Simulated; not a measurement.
# How many bands does the GW gap of HfSeS (1T monolayer) need?

Aim: see how the G0W0 gap of HfSeS (1T monolayer) on PBE moves with empty bands and screening cutoff, and what each rung costs.

Main program and level: unnamed code; G0W0 on PBE, plane waves, PAW; PAW set soft_1.

### Step 1. Starting point

The cell holds 3 atoms: 1 Hf, 1 S and 1 Se. Its edges and angles: a = 3.681 Å, b = 3.681 Å, c = 29.300 Å, α = 90.0°, β = 90.0°, γ = 120.0°. Vacuum lies along c.

The structure was relaxed with PBE-D3(BJ). The runs that relaxed it are not among those shown. Spin-orbit coupling is left out unless a step names it. The Coulomb interaction is cut off across the vacuum.

### Step 2. 205 empty bands, screening to 41 eV

G0W0 replaces the xc potential by the self-energy, built once from these orbitals. Only a window of levels is corrected, while the sums run over the empty bands that the input names. This step takes PAW set soft_1 files.

The input, input.yaml:

```yaml
crystal:
  lattice:
    - [3.681448128, 0.0, 0.0]
    - [-1.840724064, 3.1882276016, 0.0]
    - [0.0, 0.0, 29.3]
  atoms:
    - { symbol: Hf, position: [0.0, 0.0, 0.5039568978] }
    - { symbol: S, position: [0.3333333333, 0.6666666667, 0.551682993] }
    - { symbol: Se, position: [0.6666666667, 0.3333333333, 0.448317007] }
  periodic: [true, true, false]
kpoints:
  mp_grid: { grid: [6, 6, 1] }
hamiltonian:
  xc: pbe
  pseudopotentials: { kind: paw, paw: { folder: soft_1 } }
scf:
  occupations: { method: fixed }
gw:
  n_empty_bands: 205
  ecut_chi: 41
  qp_bands: [v2, c2]
  qp_kpoints: band_edges
  screening: { model: contour_deformation }
```

On the command line:

```bash
$ dft run input.yaml --threads 4 --pin off --max-ram 17510MiB --backend cpu --events-out ev --progress --plain --runs-dir out
```

Numbers of over 12 decimals in the logs are rounded to 6 here.

The log of the run:

```text
Engine: dft, aarch64-unknown-linux-gnu
Pseudopotentials: kind: paw
Pseudopotential: Hf, paw, valence charge 26, recommended cutoff 420 eV (normal), soft_1/Hf.paw
Pseudopotential: S, paw, valence charge 6, recommended cutoff 420 eV (normal), soft_1/S.paw
Pseudopotential: Se, paw, valence charge 16, recommended cutoff 420 eV (normal), soft_1/Se.paw
Functional definition: PBE
  parameter kappa = 0.804
  parameter beta = 0.066725
  exchange = pbe_x(kappa = kappa, mu = beta*pi^2/3)
  correlation = pbe_c(beta = beta)
Crystal: 3 atoms, lattice volume = 343.903 Å³
Basis set: ecut = 420 eV, 6733 PW (Γ)
Bands: 29, of which v1, the nominal top of the filled ones, is band 24 counted from 1 (23 counted from 0)
Symmetry: 6 space group operations
Space group: P3m1 (ITA 156), of the structure as read, at distance tolerance 7.0e-5 Å
k-points: 7 of 36 (time reversal used)
Non-local potential: Hf, projectors of the file, l = 0: 3, l = 1: 2, l = 2: 2, l = 3: 3
Non-local potential: S, projectors of the file, l = 0: 2, l = 1: 2, l = 2: 1
Non-local potential: Se, projectors of the file, l = 0: 2, l = 1: 2, l = 2: 3, l = 3: 1
PAW form: soft (Blöchl's): semilocal exchange-correlation on the pseudo side does not see the compensation charge
PAW one-centre angular grid: Hf, 590 points (default); XC on 64 Gauss nodes
PAW one-centre angular grid: S, 110 points (default); XC on 64 Gauss nodes
PAW one-centre angular grid: Se, 590 points (default); XC on 64 Gauss nodes
Initial density: superposition of atomic densities (neutral atoms: chi_scale 0, normalization atom)
Initial wavefunctions: pseudopotential atomic-orbital guess
Functional: x = pbe(κ = 0.804, μ = 0.219515), c = pbe(β = 0.066725)
SCF iter   1: F=—  HF=-22098.432789 eV  |F-HF|=—  |Δ(HF+E_count)|=         —  Δρ=2.15e-2  dr2=2.57e0  ethr=3.10e-3  ⟨swp⟩=6.7  Hψ=928  notcnv=0  defer=19
preconditioner: auto → Resta (q_TF=auto, 1.965 Å⁻¹)  ε∞=1.9  [insulator: Δε(μ)=1.525 eV  Ē_g=11.865 eV  n_scr=18 (ndim 8)  ℏωp=11.0 eV  f_vac=0.770  ε∞_Penn≈1.9  vacuum switching on, ρ_ref=1.0e-2 e/Å³]
SCF iter   2: F=—  HF=-22097.773676 eV  |F-HF|=—  |Δ(HF+E_count)|=   6.59e-1  Δρ=8.94e-3  dr2=4.18e-1  ethr=3.10e-3  ⟨swp⟩=4.9  Hψ=499  notcnv=0  defer=17
SCF iter   3: F=—  HF=-22097.711503 eV  |F-HF|=—  |Δ(HF+E_count)|=   6.22e-2  Δρ=5.00e-3  dr2=1.19e-1  ethr=8.71e-4  ⟨swp⟩=4.1  Hψ=412  notcnv=0  defer=21
SCF iter   4: F=—  HF=-22097.703077 eV  |F-HF|=—  |Δ(HF+E_count)|=   8.43e-3  Δρ=2.23e-3  dr2=4.75e-2  ethr=2.47e-4  ⟨swp⟩=4.0  Hψ=405  notcnv=0  defer=21
SCF iter   5: F=—  HF=-22097.703094 eV  |F-HF|=—  |Δ(HF+E_count)|=   1.68e-5  Δρ=1.36e-3  dr2=2.79e-2  ethr=9.90e-5  ⟨swp⟩=4.0  Hψ=312  notcnv=0  defer=21
SCF iter   6: F=—  HF=-22097.701078 eV  |F-HF|=—  |Δ(HF+E_count)|=   2.02e-3  Δρ=6.54e-4  dr2=5.91e-3  ethr=5.81e-5  ⟨swp⟩=2.6  Hψ=272  notcnv=0  defer=21
SCF iter   7: F=—  HF=-22097.700730 eV  |F-HF|=—  |Δ(HF+E_count)|=   3.47e-4  Δρ=1.67e-4  dr2=3.42e-4  ethr=1.23e-5  ⟨swp⟩=3.3  Hψ=305  notcnv=0  defer=21
SCF iter   8: F=—  HF=-22097.700777 eV  |F-HF|=—  |Δ(HF+E_count)|=   4.70e-5  Δρ=5.80e-5  dr2=8.45e-6  ethr=7.13e-7  ⟨swp⟩=2.6  Hψ=339  notcnv=0  defer=21
SCF iter   9: F=—  HF=-22097.700779 eV  |F-HF|=—  |Δ(HF+E_count)|=   1.78e-6  Δρ=3.72e-5  dr2=7.74e-6  ethr=1.76e-8  ⟨swp⟩=3.7  Hψ=489  notcnv=0  defer=20
SCF iter  10: F=—  HF=-22097.700777 eV  |F-HF|=—  |Δ(HF+E_count)|=   1.49e-6  Δρ=1.44e-5  dr2=1.82e-6  ethr=1.61e-8  ⟨swp⟩=2.3  Hψ=349  notcnv=0  defer=20
SCF iter  11: F=-22097.700777 eV  HF=-22097.700777 eV  |F-HF|=1.05e-7  |Δ(HF+E_count)|=   3.06e-7  Δρ=2.81e-6  dr2=8.20e-8  ethr=2.08e-10  ⟨swp⟩=17.4  Hψ=1349  notcnv=0
SCF 1 converged in 11 iterations: F = -22097.700777 eV  dr2 = 8.20e-8
  greatest PAW one-centre occupation: 1.000 electrons in one spin orbital (limit 2), on the Se atom at site 2 (counted from 0), in its partial waves of l = 2
NSCF: frozen V_eff on 7 k-points
G₀W₀ screening: q 1/7
[... further progress lines ...]
SCF converged after 11 iterations
Free energy (F): -22097.700777 eV
Harris-Foulkes:  -22097.700777 eV  (|F-HF|=1.05e-7)
Internal energy: -22097.700777 eV  (E = F + TS)
E sigma→0 (E₀):  -22097.700777 eV
Fermi energy:    -5.728730 eV
--- Per-component energies (eV) ---
  E_band       = -1306.129206
  E_kinetic    = 621.340168
  E_local      = -117451.943340  (includes V_loc(G=0)·N_el)
  E_nonlocal   = -259.476319
  E_hartree    = 58233.824067
  E_xc         = -440.155660
  E_vxc        = -427.299277  (∫ρ·V_xc dr)
  E_paw        = -10435.827871  (= ΣΔE_a)
  E_vpaw       = -256.372083  (= ΣTr[D̂ρ^β])
  E_aug_tail   = -0.000293  (compensation charges beyond the density's cutoff)
  E_ewald      = 47634.538471
  E_smearing   = -0.000000  (= −TS)
  E_closure    = 0.000000  (closes the sum)
  Σ components = -22097.700777   (vs F -22097.700777, Δ=0.00e0)
--- Band table (eV; the first three rows and the last of 7) ---
  k-point 0: bands = [... 20 lower, -8.6033, -6.9918, -5.7287, -5.7287, -4.1353, -4.1353, -3.5455, -1.1828, ... 1 higher]
  k-point 1: bands = [... 20 lower, -8.4911, -7.4132, -6.5714, -6.3595, -4.2904, -3.3511, -2.9827, -1.4449, ... 1 higher]
  k-point 2: bands = [... 20 lower, -8.5966, -8.4231, -6.9844, -6.8232, -4.8099, -2.5402, -2.3738, -0.6354, ... 1 higher]
  k-point 6: bands = [... 20 lower, -9.3027, -8.0345, -7.9180, -7.8257, -3.3942, -2.8256, -2.5691, -0.5238, ... 1 higher]
--- G₀W₀: contour deformation, 7 samples at zero and on the imaginary axis and 2 off it, 36 q-points, 205 empty bands' worth ---
  eigenvalues of the whole cell's RPA ε∞ on this k-mesh (on a slab, of 1 + 4πα/V) = 1.1625, 4.1055, 4.1055; static W/v taken at q = 0 is 0.461114
  gw.qp_kpoints: band_edges: 6 of 7 stored k-points solved, in 1 pass; an edge of the gap read off the rows below is read off those points alone
    valence top: of the k-points left out ik 5 came nearest to being solved in a further pass, in band 24 (counted from 1, as in the quasiparticle table): it holds the edge there only if its correction is more favourable than any solved in that band by at least 1.583 eV; those differ by 0.148 eV
    conduction bottom: of the k-points left out ik 5 came nearest to being solved in a further pass, in band 25 (counted from 1, as in the quasiparticle table): it holds the edge there only if its correction is more favourable than any solved in that band by at least 0.914 eV; those differ by 0.122 eV
    ik  band        ε_KS         Σx   Σc(E_QP)       V_xc       Z   E_QP_lin       E_QP  E_QP is
     0    23     -5.7287   -18.0829     1.7884   -16.1329  0.7247    -5.8913    -5.8903  root
     0    24     -5.7287   -18.0829     1.7884   -16.1329  0.7247    -5.8913    -5.8903  root
     0    25     -4.1353   -10.8320    -4.2301   -15.8933  0.7164    -3.2648    -3.3041  root
     0    26     -4.1353   -10.8320    -4.2301   -15.8933  0.7164    -3.2648    -3.3041  root
     1    23     -6.5714   -17.4073     2.2411   -14.8577  0.7107    -6.8842    -6.8799  root
     1    24     -6.3595   -17.5077     1.6980   -15.6148  0.7175    -6.5560    -6.5543  root
     1    25     -4.2904   -10.4658    -4.0143   -15.2620  0.7186    -3.4754    -3.5086  root
     1    26     -3.3511   -11.3267    -4.3371   -16.4989  0.7023    -2.4739    -2.5161  root
     2    23     -6.9844   -17.6188     2.3937   -14.9121  0.7014    -7.3021    -7.2973  root
     2    24     -6.8232   -17.7470     2.1001   -15.3753  0.7109    -7.0983    -7.0949  root
     2    25     -4.8099   -10.0736    -3.7066   -14.5025  0.7240    -4.0611    -4.0877  root
     2    26     -2.5402   -11.3571    -5.0089   -17.2572  0.6881    -1.6028    -1.6489  root
     3    23     -7.3728   -17.5645     2.5624   -14.6319  0.6941    -7.7501    -7.7429  root
     3    24     -6.8618   -17.9705     2.2811   -15.3915  0.7107    -7.1639    -7.1596  root
     3    25     -4.9844   -10.2387    -3.5389   -14.4870  0.7242    -4.2492    -4.2749  root
     3    26     -2.1920   -11.7336    -5.3632   -18.0391  0.6826    -1.1967    -1.2496  root
     4    23     -7.3486   -17.2996     2.0940   -14.9491  0.6969    -7.6087    -7.6052  root
     4    24     -6.6649   -17.8008     2.3352   -15.1745  0.7081    -6.9599    -6.9560  root
     4    25     -3.9130   -10.3643    -4.2307   -15.3737  0.7102    -3.0993    -3.1343  root
     4    26     -3.4901   -10.7051    -4.0038   -15.4793  0.7061    -2.6862    -2.7197  root
     6    23     -7.9180   -17.6653     2.8953   -14.3732  0.6842    -8.3233    -8.3148  root
     6    24     -7.8257   -17.8221     2.6268   -14.8859  0.6793    -8.1418    -8.1351  root
     6    25     -3.3942   -10.2343    -4.7079   -15.7594  0.7055    -2.5383    -2.5771  root
     6    26     -2.8256   -11.0292    -4.6100   -16.4793  0.6925    -1.9384    -1.9855  root
```

Elapsed: 71 s, on 4 threads of Arm Neoverse V1, shared host; peak memory 2 GiB.

Numbers from this step:

| Item | Value |
| --- | --- |
| bands summed | 229 |
| plane waves in the screening matrix | 181 |
| q-points in the mesh | 36 |
| G0W0 gap on the mesh | 1.615 eV |
| k of the valence top | 0, 0, 0 |
| k of the conduction bottom | 0, -0.5, 0 |
| starting gap on the mesh | 0.7444 eV |
| Z at the valence top | 0.7247 |
| Z at the conduction bottom | 0.7242 |
| least direct G0W0 gap on the computed points | 2.586 eV |

The gap on the mesh goes from 0.74 eV to 1.62 eV, a correction of +0.87 eV. Between the two edge states, bare exchange in place of the xc potential would open the gap by 6.20 eV, and correlation takes back 5.33 eV.

### Step 3. 507 empty bands, screening to 75 eV

Another rung: the empty bands reach about as high as the screening cutoff, so the two stay in balance.

input.yaml: that of step 2 with these lines changed.

```diff
@@ -17,5 +17,6 @@
   occupations: { method: fixed }
+  convergence: { dr2_threshold: 1.0e-10 }
 gw:
-  n_empty_bands: 205
-  ecut_chi: 41
+  n_empty_bands: 507
+  ecut_chi: 75.0
   qp_bands: [v2, c2]
```

The log of the run:

```text
[...]
Crystal: 3 atoms, lattice volume = 343.903 Å³
Basis set: ecut = 420 eV, 6733 PW (Γ)
Bands: 29, of which v1, the nominal top of the filled ones, is band 24 counted from 1 (23 counted from 0)
Symmetry: 6 space group operations
[...]
k-points: 7 of 36 (time reversal used)
[...]
SCF iter   1: F=—  HF=-22098.432789 eV  |F-HF|=—  |Δ(HF+E_count)|=         —  Δρ=2.15e-2  dr2=2.57e0  ethr=3.10e-3  ⟨swp⟩=6.7  Hψ=928  notcnv=0  defer=19
[...]
SCF iter  15: F=-22097.700777 eV  HF=-22097.700777 eV  |F-HF|=8.73e-11  |Δ(HF+E_count)|=  1.02e-10  Δρ=4.79e-8  dr2=1.44e-11  ethr=1.00e-12  ⟨swp⟩=18.6  Hψ=1087  notcnv=0
SCF 1 converged in 15 iterations: F = -22097.700777 eV  dr2 = 1.44e-11
[...]
NSCF: frozen V_eff on 7 k-points
G₀W₀ screening: q 1/7
[... further progress lines ...]
SCF converged after 15 iterations
Free energy (F): -22097.700777 eV
[...]
Internal energy: -22097.700777 eV  (E = F + TS)
E sigma→0 (E₀):  -22097.700777 eV
Fermi energy:    -5.728651 eV
[...]
--- Band table (eV; the first three rows and the last of 7) ---
  k-point 0: bands = [... 20 lower, -8.6033, -6.9917, -5.7287, -5.7287, -4.1352, -4.1352, -3.5454, -1.1828, ... 1 higher]
  k-point 1: bands = [... 20 lower, -8.4911, -7.4131, -6.5713, -6.3594, -4.2903, -3.3511, -2.9826, -1.4449, ... 1 higher]
  k-point 2: bands = [... 20 lower, -8.5965, -8.4231, -6.9843, -6.8231, -4.8099, -2.5401, -2.3737, -0.6353, ... 1 higher]
  k-point 6: bands = [... 20 lower, -9.3026, -8.0345, -7.9180, -7.8256, -3.3942, -2.8256, -2.5690, -0.5237, ... 1 higher]
[...]
0    23     -5.7287   -18.0830     1.4944   -16.1329  0.7175    -6.1931    -6.1842  root
     0    24     -5.7287   -18.0830     1.4944   -16.1329  0.7175    -6.1931    -6.1842  root
     0    25     -4.1352   -10.8320    -4.4538   -15.8932  0.7107    -3.5087    -3.5277  root
     0    26     -4.1352   -10.8320    -4.4538   -15.8932  0.7107    -3.5087    -3.5277  root
     1    23     -6.5713   -17.4073     1.9966   -14.8577  0.7037    -7.1400    -7.1244  root
     1    24     -6.3594   -17.5077     1.4306   -15.6148  0.7111    -6.8314    -6.8216  root
     1    25     -4.2903   -10.4658    -4.2301   -15.2619  0.7133    -3.7083    -3.7243  root
     1    26     -3.3511   -11.3267    -4.5800   -16.4989  0.6967    -2.7394    -2.7589  root
[...]
6    23     -7.9180   -17.6653     2.6852   -14.3732  0.6783    -8.5460    -8.5248  root
     6    24     -7.8256   -17.8221     2.4022   -14.8859  0.6724    -8.3807    -8.3596  root
     6    25     -3.3942   -10.2342    -4.9276   -15.7594  0.7011    -2.7773    -2.7966  root
     6    26     -2.8256   -11.0291    -4.8486   -16.4793  0.6862    -2.2016    -2.2240  root
```

Elapsed: 6.7 min, on 4 threads; peak memory 5.5 GiB.

Numbers from this step:

| Item | Value |
| --- | --- |
| bands summed | 531 |
| plane waves in the screening matrix | 539 |
| q-points in the mesh | 36 |
| G0W0 gap on the mesh | 1.707 eV |
| k of the valence top | 0, 0, 0 |
| k of the conduction bottom | 0, -0.5, 0 |
| starting gap on the mesh | 0.7444 eV |
| Z at the valence top | 0.7175 |
| Z at the conduction bottom | 0.7191 |
| least direct G0W0 gap on the computed points | 2.656 eV |

Against the run with 6×6×1 mesh, 205 empty bands, screening to 41 eV, PAW set soft_1 files, the gap moves by +0.09 eV.

### Step 4. Convergence and cost

Times are wall times on 4 threads of Arm Neoverse V1, shared host, good to a factor of about two.

| mesh | files | frequency | bands summed | cutoff (eV) | start (eV) | G0W0 (eV) | time | host memory (GiB) |
| --- | --- | --- | --- | --- | --- | --- | --- | --- |
| 6×6×1 | PAW set soft_1 | contour deformation | 229 | 41 | 0.744 | 1.615 | 71 s | 2.0 |
| 6×6×1 | PAW set soft_1 | contour deformation | 531 | 75 | 0.744 | 1.707 | 6.7 min | 5.5 |

How the two edges are built up, in eV (the quasiparticle level is the starting level plus Σx plus Σc less Vxc):

```csv
run,edge,start,Σx,Σc,Vxc,Z,QP
229 bands,valence top,-5.73,-18.08,1.79,-16.13,0.72,-5.89
229 bands,conduction bottom,-4.98,-10.24,-3.54,-14.49,0.72,-4.27
531 bands,valence top,-5.73,-18.08,1.49,-16.13,0.72,-6.18
531 bands,conduction bottom,-4.98,-10.24,-3.74,-14.49,0.72,-4.48
```

### Step 5. Results

| Quantity | Value |
| --- | --- |
| 229 bands, 41 eV | 1.615 eV |
| 531 bands, 75 eV | 1.707 eV |
| estimated limit in bands and cutoff | 1.78 eV |
| mesh and start | 6×6×1, PBE |

A line in one over the bands through the two rungs gives 1.78 eV, +0.07 eV from the top rung; with two points alone it is an unchecked estimate. The rungs stand 0.16 eV (229 bands) and 0.07 eV (531 bands) from it. From 229 to 531 bands the gap moves by +0.09 eV while the time grows 5.7-fold. Σc changes by −0.29 eV at the valence top and −0.20 eV at the conduction bottom, so the levels themselves move more than the gap between them. The mesh in the plane is coarse for a sheet; gap and any exciton binding can still move on denser ones. The many-body steps are scalar-relativistic: spin-orbit coupling is not in them.

[Paths, hosts, dates, memory and timing lines, banners, echoed tables and standing remarks are left out of the program output.]

[Logs are printed without paths, hosts, clocks, repeated set-up lines and the standing remarks that a program may print on its own settings, such as how far it seeks lower states.]

[Runs of the session that timed out or met a known fault of the program may be left out.]

[Cells called generated may have been cut or substituted from an entry of the Crystallography Open Database or the Materials Project.]

[Hosts, paths, dates, database ids (printed as entryN), source tags and the programs' standing remarks are cut or masked in the printed files.]
